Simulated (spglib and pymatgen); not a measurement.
```yaml
crystal:
  lattice:
    - [2.75594, 1.59114, 5.19433]
    - [-2.75594, 1.59114, 5.19433]
    - [0.00000, -3.18229, 5.19433]
  atoms:
    - { symbol: Li, position: [0.65390, 0.65390, 0.65390] }
    - { symbol: Li, position: [0.34610, 0.34610, 0.34610] }
    - { symbol: Li, position: [0.22957, 0.89650, 0.50939] }
    - { symbol: Li, position: [0.77043, 0.10350, 0.49061] }
    - { symbol: Li, position: [0.50939, 0.22957, 0.89650] }
    - { symbol: Li, position: [0.49061, 0.77043, 0.10350] }
    - { symbol: Li, position: [0.89650, 0.50939, 0.22957] }
    - { symbol: Li, position: [0.10350, 0.49061, 0.77043] }
    - { symbol: Pb, position: [0.00000, 0.00000, 0.00000] }
    - { symbol: O, position: [0.39693, 0.09689, 0.75818] }
    - { symbol: O, position: [0.60307, 0.90311, 0.24182] }
    - { symbol: O, position: [0.75818, 0.39693, 0.09689] }
    - { symbol: O, position: [0.24182, 0.60307, 0.90311] }
    - { symbol: O, position: [0.09689, 0.75818, 0.39693] }
    - { symbol: O, position: [0.90311, 0.24182, 0.60307] }
```

**Question.** Compute the reciprocal basis b1, b2, b3 (a_i·b_j = 2π δ_ij).

**Answer.** rows in 1/Å:
```
 1.1399   0.6581   0.4032
-1.1399   0.6581   0.4032
 0.0000  -1.3163   0.4032
```

Zone volume 1.815 Å⁻³.

**Question.** How many irreducible k-points remain of a Γ-centred 5×5×5 mesh, with time reversal?

**Answer.** 23 of 125.

**Question.** Which high-symmetry points and path would a band plot use?

**Answer.** Several could match; the one computed here: the path of Hinuma et al. (seekpath, lattice type hR1): Γ–T, T–H_2, H_0–L, L–Γ, Γ–S_0, S_2–F, F–Γ.

```tsv
point	k1	k2	k3
Γ	0.0000	0.0000	0.0000
T	0.5000	0.5000	0.5000
H_2	0.7708	0.2292	0.5000
H_0	0.5000	-0.2292	0.2292
L	0.5000	0.0000	0.0000
S_0	0.3646	-0.3646	0.0000
S_2	0.6354	0.0000	0.3646
F	0.5000	0.0000	0.5000
```

The structure is the DFT-relaxed one (GGA, GGA+U or r2SCAN) of Materials Project entry mp-22538. Worked out with spglib and pymatgen to 0.01 Å.
